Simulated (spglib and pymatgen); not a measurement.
Space group C2/c (No. 15); a = 7.412 Å, b = 11.374 Å, c = 5.288 Å, α = 90.00°, β = 133.01°, γ = 90.00°

```
atom  site  symmetry       x       y       z
----  ----  --------  ------  ------  ------
Ca      4e         2  0.0000  0.6275  0.2500
W       4e         2  0.0000  0.1164  0.2500
O       8f         1  0.1488  0.2099  0.1580
O       8f         1  0.2402  0.0331  0.6486
```

**Question.** Expand the sites to the full conventional cell.

**Answer.** 24 atoms, in fractional coordinates:

```
atom       x       y       z
----  ------  ------  ------
Ca    0.0000  0.3725  0.7500
Ca    0.0000  0.6275  0.2500
Ca    0.5000  0.1275  0.2500
Ca    0.5000  0.8725  0.7500
W     0.0000  0.1164  0.2500
W     0.0000  0.8836  0.7500
W     0.5000  0.3836  0.7500
W     0.5000  0.6164  0.2500
O     0.1488  0.2099  0.1580
O     0.1488  0.7901  0.6580
O     0.3512  0.2901  0.8420
O     0.3512  0.7099  0.3420
O     0.6488  0.2901  0.6580
O     0.6488  0.7099  0.1580
O     0.8512  0.2099  0.3420
O     0.8512  0.7901  0.8420
O     0.2402  0.0331  0.6486
O     0.2402  0.9669  0.1486
O     0.2598  0.4669  0.3514
O     0.2598  0.5331  0.8514
O     0.7402  0.4669  0.1486
O     0.7402  0.5331  0.6486
O     0.7598  0.0331  0.8514
O     0.7598  0.9669  0.3514
```

Structure: Materials Project mp-1103190, relaxed with DFT. (spglib and pymatgen; tolerance 0.01 Å.)
